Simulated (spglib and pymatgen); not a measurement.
**Dy$_{5}$Sb$_{3}$ in P6₃/mcm**

Space group P6₃/mcm (No. 193); a = b = 9.0236 Å, c = 6.2599 Å, α = β = 90.00°, γ = 120.00°

```tsv
atom	site	symmetry	x	y	z
Dy	4d	3.2	0.3333	0.6667	0.0000
Dy	6g	m2m	0.2461	0.2461	0.2500
Sb	6g	m2m	0.6121	0.6121	0.2500
```

All Dy atoms are moved by 0.15 Å along [010], the rest is kept.

Question: What space group results, and how do the sites split?

Answer: Orthorhombic, point group mm2 (order 4, from 24), Pearson symbol oS32. Geometry alone; nothing is said of energy. Sites in one of the equivalent settings:

Space group Amm2 (No. 38); a = 6.260 Å, b = 15.629 Å, c = 9.024 Å, α = 90.00°, β = 90.00°, γ = 90.00°

```csv
atom,site,symmetry,x,y,z
Dy,8f,1,0.2500,0.3333,0.0166
Dy,4e,m..,0.5000,0.3769,0.3936
Dy,4d,m..,0.0000,0.1231,0.1397
Dy,2a,mm2,0.0000,0.0000,0.7705
Dy,2b,mm2,0.5000,0.5000,0.7628
Sb,4e,m..,0.5000,0.1940,0.1940
Sb,4d,m..,0.0000,0.3060,0.3060
Sb,2a,mm2,0.0000,0.0000,0.3879
Sb,2b,mm2,0.5000,0.5000,0.1121
```

Coordinates from mp-1189399 of the Materials Project (computed, not measured). Worked out with spglib and pymatgen to 0.01 Å.
